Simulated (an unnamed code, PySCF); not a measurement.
The pair A = C2H3N (SMILES CC#N) (first 6 atoms), B = AsH3 (SMILES [AsH3]); geometry from B3LYP-D3(BJ)/def2-TZVP.
(charge 0, multiplicity 1):
```xyz
10

C     -0.51670     0.88931     0.12328
C     -0.67394    -0.51083     0.47996
N     -0.79564    -1.61503     0.77600
H     -0.27110     1.46463     1.01663
H      0.28544     1.00456    -0.60607
H     -1.44186     1.27478    -0.30576
As    -0.00497    -0.12743     3.93098
H      0.28477     0.04742     5.41872
H      0.90301    -1.34228     3.81953
H     -1.23575    -0.98130     4.19437
```

Frozen-core correlation. Filled d and f shells under p-block atoms count as core. CBS(a, b) extrapolates the correlation energy as X⁻³ and adds the Hartree–Fock energy of set b. MP2 and its Hartree–Fock in aug-cc-pVTZ are density fitted.

Programs: unnamed code (Gaussian orbitals); PySCF for the dispersion terms. Values without a source in brackets are computed.

The monomers are drawn apart, rigid, along the line of their centres of mass. Counterpoise-corrected interaction energies (kcal/mol):

| level | R = 4.988 Å | R = 6.402 Å |
|---|---|---|
| PBE/def2-TZVPPD | -0.5484 | -0.1658 |
| PBE-D3(BJ)/def2-TZVPPD | -0.8717 | -0.2431 |
| wB97M-V/def2-TZVPPD | -0.7560 | -0.2310 |
| MP2/CBS(aug-cc-pVDZ, aug-cc-pVTZ) + ΔCCSD(T)/aug-cc-pVDZ | -0.7548 | -0.2313 |

Question: R is the distance of the centres of mass. Find the local exponent m of E ∝ R⁻ᵐ between the two points.

Answer: 
m = ln(E₁/E₂)/ln(R₂/R₁): PBE/def2-TZVPPD 4.8; PBE-D3(BJ)/def2-TZVPPD 5.1; wB97M-V/def2-TZVPPD 4.7; MP2/CBS(aug-cc-pVDZ, aug-cc-pVTZ) + ΔCCSD(T)/aug-cc-pVDZ 4.7. For scale, two fixed dipoles give m = 3, dipole and quadrupole 4, quadrupoles 5, and dispersion or dipole-induced dipole 6 at long range; at these distances several terms mix, and what is left of overlap and damping shifts m, so it need not match one of them.

The unnamed code is an electronic-structure program.
